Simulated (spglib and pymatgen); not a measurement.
# Cu2SnTe3 in Imm2

Space group Imm2 (No. 44); a = 4.4099 Å, b = 13.0936 Å, c = 6.1137 Å, α = β = γ = 90.00°

```json
[
 {"atom": "Cu", "site": "4d", "symmetry": "m..", "x": "0.0000", "y": "0.1703", "z": "0.7394"},
 {"atom": "Sn", "site": "2b", "symmetry": "mm2", "x": "0.5000", "y": "0.0000", "z": "0.2661"},
 {"atom": "Te", "site": "4d", "symmetry": "m..", "x": "0.0000", "y": "0.3197", "z": "0.0187"},
 {"atom": "Te", "site": "2a", "symmetry": "mm2", "x": "0.0000", "y": "0.0000", "z": "0.9594"}
]
```

**Question.** What layers does a cut along (001) meet, and what is the surface unit cell?

**Answer.** Surface mesh 4.410 Å × 13.094 Å, angle 90.0°, area 57.74 Å². The stacking repeats (up to a lateral shift) every 3.057 Å. Layers (atoms within 0.1 Å grouped), per mesh:

```json
[
 {"layer": "1", "height (Å)": "0.00", "atoms": "Cu2", "gap to next (Å)": "0.16"},
 {"layer": "2", "height (Å)": "0.16", "atoms": "Sn", "gap to next (Å)": "1.18"},
 {"layer": "3", "height (Å)": "1.35", "atoms": "Te", "gap to next (Å)": "0.36"},
 {"layer": "4", "height (Å)": "1.71", "atoms": "Te2", "gap to next (Å)": "1.35"}
]
```

Coordinates from mp-13089 of the Materials Project (computed, not measured). Analysis: spglib and pymatgen, 0.01 Å.
